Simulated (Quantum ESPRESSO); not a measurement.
**Cost against accuracy: conv_thr for RbBr (Fm-3m, 2 atoms in the cell)**

```
RbBr
1.0
    0.00000     3.46459     3.46459
    3.46459     0.00000     3.46459
    3.46459     3.46459     0.00000
Rb Br
1 1
Direct
  0.00000   0.00000   0.00000
  0.50000   0.50000   0.50000
```

Computed with LDA (PZ), GBRV 1.5 ultrasoft (LDA) pseudopotentials (plane waves; Quantum ESPRESSO).

Base settings: ecutwfc = 40 Ry; ecutrho = 200 Ry; occupations = fixed; potentials = {Rb: rb_lda_v1.uspp.F.UPF, Br: br_lda_v1.4.uspp.F.UPF}; K_POINTS = automatic 4 4 4 0 0 0; nbnd = 10; conv_thr = 1e-10 Ry; mixing_beta = 0.7.

Misses are taken against the tightest run, 7.3e-14 Ry, which need not be fully converged itself.

The count of work is k-points × plane waves × bands × iterations; it is no time, and leaves out set-up, grids and terms that scale otherwise. 

The starting cell comes from a database of computed structures (which also holds hypothetical and non-ambient phases and stackings), without a prior relaxation at this level. Its lattice was rescaled by a random factor within 2.5 % of one.

| conv_thr | pressure less reference (GPa) | gap on the mesh less reference (eV) | count of work / reference |
|---|---|---|---|
| 0.0073 Ry | 1.00 | 0.058 | 0.30 |
| 0.00073 Ry | 1.00 | 0.058 | 0.30 |
| 7.3e-05 Ry | -0.08 | -0.007 | 0.40 |
| 7.3e-06 Ry | -0.03 | -0.002 | 0.50 |
| 7.3e-07 Ry | -0.03 | -0.002 | 0.50 |
| 7.3e-08 Ry | 0.01 | 0.001 | 0.60 |
| 7.3e-10 Ry | 0.00 | 0.000 | 0.70 |
| 1e-10 Ry | 0.00 | 0.000 | 0.80 |
| 7.3e-12 Ry | 0.00 | 0.000 | 0.90 |
| 7.3e-14 Ry | 0.00 | 0.000 | 1.0 |

Coarsest setting among those run that, with all tighter ones, holds the pressure within 0.5 GPa of the reference: 7.3e-05 Ry, off by 0.078 GPa; it needs 0.40 of the reference's count of work.

The step from 0.0073 Ry to 7.3e-10 Ry: it takes the miss in the pressure from 1.00 to 0.001 GPa, for 2.3 times the count of work.
